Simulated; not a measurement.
The program is run on the (100) slab of WS (parent structure as set up here; 8 atoms in the cell), and the run fails. The aim is a self-consistent single point with DFT, PBE, plane waves, default PAW files.

Cell that was meant: a = 3.6739 Å, b = 5.1957 Å, c = 19.7935 Å, α = 90.00°, β = 90.00°, γ = 135.00°.

Part of the input:

Input for the program:
```yaml
  xc: pbe
  pseudopotentials: { kind: paw }
scf:
  occupations: { method: mv, width: 0.272 }
output:
  forces: true
  eigenvalues: true
```

Output (repeated stretches shortened):

```
Error: YAML parse error: error: line 24 column 26: unknown occupation method `mv` (expected fermi_dirac | gaussian | methfessel_paxton | cold | fixed | tetrahedron | tetrahedron_uncorrected | explicit)
  --> <input>:24:26
   |
22 |   pseudopotentials: { kind: paw }
23 | scf:
24 |   occupations: { method: mv, width: 0.272 }
   |                          ^ unknown occupation method `mv` (expected fermi_dirac | gaussian | methfessel_paxton | cold | fixed | tetrahedron | [...]
25 | output:
26 |   forces: true
   |
```

Read the log: what does the program object to, and what is the fix?

The fault is a value that the program does not know. The key takes a closed list of words, and names differ between codes. To fix it, use one of the words that the key accepts. The program stopped before any SCF iteration.

The sound input it was made from differs as follows (other fixes are possible):
```diff
-  occupations: { method: mv, width: 0.272 }
+  occupations: { method: cold, width: 0.272 }
```

With that input, the run converged in 8 iterations: free energy E − TS (on the zero of these files) -45138.7813 eV; Fermi level (on the code's own zero) 5.97 eV; pressure averaged over the cell with its vacuum -11.98 GPa; largest force (vector length) 2.519 eV/Å (DFT, PBE, plane waves, default PAW files).

On the sound input: the starting cell was generated: these elements placed on a structure prototype, without a prior relaxation; it need not be a known phase or ordering of this composition. The slab is cut from that crystal, and its faces are unrelaxed. Spin polarisation is off. Forces in this geometry exceed 1 eV/Å.
